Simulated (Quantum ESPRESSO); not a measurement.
```xyz
5
Lattice="3.5577 0.0000 0.0000 -1.7788 3.0811 0.0000 0.0000 0.0000 21.0000" Properties=species:S:1:pos:R:3 pbc="T T T"
C      0.0000     0.0000     0.0000
Cl     0.0000     2.0540    -2.9935
Cl     1.7788     1.0270     2.9935
Lu     0.0000     2.0540     1.2826
Lu     1.7788     1.0270    -1.2826
```

The layer was cut from Materials Project entry mp-573376 and relaxed with PBEsol in a cell 21.0 Å high, with the Coulomb interaction truncated along z.

Question: What does norm-conserving PBEsol (Quantum ESPRESSO, 100 Ry, without SOC) give for the electronic structure near the Fermi level?

Answer: The PBEsol gap is indirect, 0.81 eV, from Γ to M; the smallest direct gap is 0.94 eV. The valence-band maximum lies 5.63 eV below the vacuum level. The 4f states are in the valence at their DFT position.

This is a model layer cut from the bulk structure; whether it is stable on its own was not checked.
